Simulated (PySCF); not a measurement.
CCl2F2, SMILES C(Cl)(F)(Cl)F. Heavy atoms are numbered as in [F:1][C:2]([F:3])([Cl:4])[Cl:5].

Coordinates come from a PBE-D3(BJ)/def2-SVP optimisation.

Level of theory: PySCF with ωB97X/def2-TZVP.

ESP charges are fitted to the potential on shells at 1.4 to 2.0 van der Waals radii. Atomic charges (e), one atom of each kind:

```tsv
atom	Löwdin	ESP fit	meta-Löwdin
F1	[?]	0.02	-0.24
C2	[?]	-0.15	0.57
Cl4	[?]	0.05	-0.04
```

Q: What belongs in the gaps? (An estimate is asked for; the answer gives what the named calculation found.)

A: 
- F1, Löwdin: 0.19
- C2, Löwdin: -1.09
- Cl4, Löwdin: 0.35

Computed Mayer and Wiberg (Löwdin basis) orders of the bonds:
```
bond    Mayer  Wiberg
------  -----  ------
F1–C2    1.15    1.82
C2–F3    1.15    1.82
C2–Cl4   1.18    1.68
C2–Cl5   1.18    1.68
```
